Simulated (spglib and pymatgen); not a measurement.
```yaml
crystal:
  lattice:
    - [0.00000, 4.24403, 4.24403]
    - [4.24403, 0.00000, 4.24403]
    - [4.24403, 4.24403, 0.00000]
  atoms:
    - { symbol: Ba, position: [0.25000, 0.25000, 0.25000] }
    - { symbol: Ba, position: [0.75000, 0.75000, 0.75000] }
    - { symbol: Ho, position: [0.50000, 0.50000, 0.50000] }
    - { symbol: Mo, position: [0.00000, 0.00000, 0.00000] }
    - { symbol: O, position: [0.76336, 0.23664, 0.23664] }
    - { symbol: O, position: [0.23664, 0.76336, 0.76336] }
    - { symbol: O, position: [0.23664, 0.76336, 0.23664] }
    - { symbol: O, position: [0.76336, 0.23664, 0.76336] }
    - { symbol: O, position: [0.23664, 0.23664, 0.76336] }
    - { symbol: O, position: [0.76336, 0.76336, 0.23664] }
```

Problem. Compute the reciprocal basis b1, b2, b3 (a_i·b_j = 2π δ_ij).

Solution. rows in 1/Å:
```
-0.7402   0.7402   0.7402
 0.7402  -0.7402   0.7402
 0.7402   0.7402  -0.7402
```

Zone volume 1.622 Å⁻³.

Problem. How many irreducible k-points remain of a Γ-centred 8×8×8 mesh, with time reversal?

Solution. 29 of 512.

Structure: Materials Project mp-1205837, relaxed with DFT. Analysis: spglib and pymatgen, 0.01 Å.
